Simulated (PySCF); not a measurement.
Gas-phase reaction: GeHCl3 + 2 H = GeH3Cl + Cl2

Method: PySCF energies (xtb for GFN2) plus ideal-gas RRHO corrections (1 bar). † marks an energy on the PBE0/def2-TZVP geometry and frequencies; other levels use their own. MP2 and CCSD(T) freeze the core. 6-31G* has spherical d functions here. Open shells (unrestricted): H (multiplicity 2); the rest are closed-shell singlets. GFN2 has no spin-polarisation term. B3LYP is the form with VWN-RPA correlation. Ge: all electrons, no relativistic terms. MP2 isn't extrapolated to the basis-set limit. CCSD(T) isn't extrapolated to the basis-set limit.

```
level                ΔH°(298 K), kJ
-------------------  --------------
B3LYP/6-31G*                   -143
B3LYP/def2-TZVP†               -156
CCSD(T)/def2-SVP†              -104
CCSD(T)/def2-TZVPP†      (withheld)
GFN2-xTB                 (withheld)
HF/def2-TZVP†                   -24
MP2/def2-SVP†                   -60
MP2/def2-TZVPP†          (withheld)
PBE0/def2-SVP†                 -101
PBE0/def2-TZVP           (withheld)
ωB97M-V/def2-TZVP†             -132
```

Task: Fill in the missing entries.

Result: 
- CCSD(T)/def2-TZVPP†, ΔH°(298 K), kJ: -128
- GFN2-xTB, ΔH°(298 K), kJ: -247
- MP2/def2-TZVPP†, ΔH°(298 K), kJ: -86
- PBE0/def2-TZVP, ΔH°(298 K), kJ: -122
